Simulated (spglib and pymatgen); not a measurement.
Film: Ca3Al7Cu2, R-3m, hexagonal axes (No. 166), a = b = 5.5526 Å, c = 25.6754 Å, α = β = 90.00°, γ = 120.00°.

Substrate: SrTiO3, Pm-3m (No. 221), a = b = c = 3.9127 Å, α = β = γ = 90.00°; face (110).

Task: How well do low-index faces of Ca3Al7Cu2 match SrTiO3 (110)? Give a small common cell within about 3 % in length and 1 % in angle.

Result: Several could match; the one computed here: lattice matching after Zur and McGill, cells up to 250 Å², about 3 % in length and 1 % in angle, strain as put on the film; geometry alone, chemistry at the interface ignored.

| film face | film meshes | substrate meshes | area (Å²) | side 1 (Å) | side 2 (Å) | angle (°) | strain 1 (%) | strain 2 (%) |
|---|---|---|---|---|---|---|---|---|
| (001) | 4 | 5 | 108.3 | 5.53 | 19.56 | 90.0 | -0.3 | +1.7 |
| (100) | none | – | – | – | – | – | – | – |
| (110) | none | – | – | – | – | – | – | – |
| (012) | 3 | 7 | 151.6 | 5.53 | 27.39 | 90.0 | -0.3 | -0.1 |

SrTiO3: Coordinates from mp-5229 of the Materials Project (computed, not measured).

Coordinates from mp-10876 of the Materials Project (computed, not measured). Analysis: spglib and pymatgen, 0.01 Å.
